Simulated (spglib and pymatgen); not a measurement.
Simulated powder pattern, Fe Kα, λ = 1.93735 Å (kinematic, ideal powder, no thermal factors, no anomalous dispersion; the 14 strongest lines at most, above 1 %, up to 2θ = 90°):

| 2θ (°) | I/Imax (%) |
|---|---|
| 15.38 | 64 |
| 22.05 | 24 |
| 27.00 | 31 |
| 31.05 | 12 |
| 38.42 | 13 |
| 38.69 | 40 |
| 39.50 | 15 |
| 41.87 | 15 |
| 50.42 | 100 |
| 56.18 | 7.7 |
| 62.74 | 11 |
| 64.74 | 9.1 |
| 70.03 | 28 |
| 78.04 | 14 |

**Question.** Which structure gives this pattern?
A. Nb3SnS6, P6₃/mcm (No. 193), a = b = 5.8484 Å, c = 14.4742 Å, α = β = 90.00°, γ = 120.00°
B. Zr5Sn3S, P6₃/mcm (No. 193), a = b = 8.5576 Å, c = 5.9886 Å, α = β = 90.00°, γ = 120.00°
C. Nb3CrS6, P6₃22 (No. 182), a = b = 5.8043 Å, c = 12.2212 Å, α = β = 90.00°, γ = 120.00°
D. SnPbS3, Pnma (No. 62), a = 9.0663 Å, b = 3.8548 Å, c = 14.4328 Å, α = β = γ = 90.00°

**Answer.** A, Nb3SnS6, P6₃/mcm (No. 193), a = b = 5.8484 Å, c = 14.4742 Å, α = β = 90.00°, γ = 120.00°

Other candidates: Nb3CrS6, DFT-relaxed, Materials Project mp-1189260; Zr5Sn3S, DFT-relaxed, Materials Project mp-1189510; SnPbS3, DFT-relaxed, Materials Project mp-1188095.

Coordinates from mp-9407 of the Materials Project (computed, not measured). (spglib and pymatgen; tolerance 0.01 Å.)
